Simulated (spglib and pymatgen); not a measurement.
## LuCuAs$_{2}$: a form to analyse

The cell below is in an arbitrary setting: basis, origin, orientation and order of atoms are not standard.

```
CELL_PARAMETERS angstrom
      0.00000     3.82624     9.73648
     -3.82624     0.00000     9.73648
      3.82624    -3.82624    -9.73648
ATOMIC_POSITIONS crystal
  As 0.78509 0.31099 0.02448
  As 0.44861 0.47451 0.18800
  As 0.61213 0.13803 0.35152
  As 0.94861 0.97451 0.18800
  Cu 0.94861 0.97451 0.68800
  Cu 0.44861 0.47451 0.68800
  Lu 0.18359 0.70949 0.92298
  Lu 0.21363 0.73953 0.45302
```

Q: Determine the space group and list the independent atoms.

A: Tetragonal, point group 4/mmm, Pearson symbol tP8; the primitive cell holds 8 atoms. Sites, in one of the equivalent choices of origin:

Space group P4/nmm, origin choice 1 (No. 129); a = 3.8262 Å, b = 3.8262 Å, c = 9.7365 Å, α = 90.00°, β = 90.00°, γ = 90.00°

```csv
atom,site,symmetry,x,y,z
Lu,2c,4mm,0.5000,0.0000,0.2350
Cu,2b,-4m2,0.5000,0.5000,0.5000
As,2a,-4m2,0.0000,0.0000,0.0000
As,2c,4mm,0.0000,0.5000,0.3365
```

The structure is the DFT-relaxed one (GGA, GGA+U or r2SCAN) of Materials Project entry mp-1079944. Analysis: spglib and pymatgen, 0.01 Å.
